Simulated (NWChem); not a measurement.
CHF₂NO₂Si; SMILES O=C=N[Si](O)(F)F

```xyz
8

O     -0.0977    -3.2871    -0.0020
C     -0.0552    -2.1254    -0.0012
N     -0.0072    -0.9274    -0.0002
Si     0.0156     0.7529     0.0005
O     -1.5140     1.3002     0.0247
F      0.8459     1.2850     1.2638
F      0.8058     1.2875    -1.2873
H     -1.6674     2.2496     0.0213
```
Atoms are numbered in this order, from 1.

All runs: NWChem. All runs use the structure optimised with PBE0/def2-SVP. Level: PBE0/def2-SVP with SMD (1 M gas to 1 M solution), gas-phase geometry. Reactions with the solvent are ignored.

For solvent chloroform:

```yaml
solvation free energy (kcal/mol): -3.7
cavity-dispersion-structure term (kcal/mol): 1.4
dipole in solution (D): 2.46
```

Q: How do the values read with solvent water instead?

A: solvation free energy (kcal/mol): -1.9
cavity-dispersion-structure term (kcal/mol): 6.7
dipole in solution (D): 2.69
